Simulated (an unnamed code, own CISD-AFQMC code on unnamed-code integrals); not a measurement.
C2H2O, SMILES `C=C=O` (charge 0, multiplicity 1).

Cartesian coordinates (Å):
```xyz
5

C     -0.5241     0.0050     0.0876
C      0.7414    -0.0071     0.4196
O      1.8628    -0.0178     0.7138
H     -1.0189    -0.9204    -0.1626
H     -1.0613     0.9403     0.0672
```
Charge 0, multiplicity 1.

Frozen-core correlation energies in cc-pVDZ at a geometry from B3LYP-D3(BJ)/def2-TZVP, on an HF energy of -151.74029 Ha (<S^2> = 0.00). Wave-function levels are from the unnamed code, the walk from an own CISD-AFQMC code on the unnamed code integrals (time step 0.005/Ha, trial state from CCSD amplitudes, largest double 0.09).

```
level     correlation energy (mHa)
--------  ------------------------
MP2                         -435.8
CCSD                        -451.3
CCSD(T)                     -468.2
CCSDT(Q)                    -470.5
```

Q: What correlation energy does phaseless AFQMC give, and where does it lie among these levels?

A: -470.7 ± 0.4 mHa (one standard error). AFQMC minus each level: MP2 -34.9 mHa, CCSD -19.4 mHa, CCSD(T) -2.5 mHa, CCSDT(Q) -0.3 mHa.
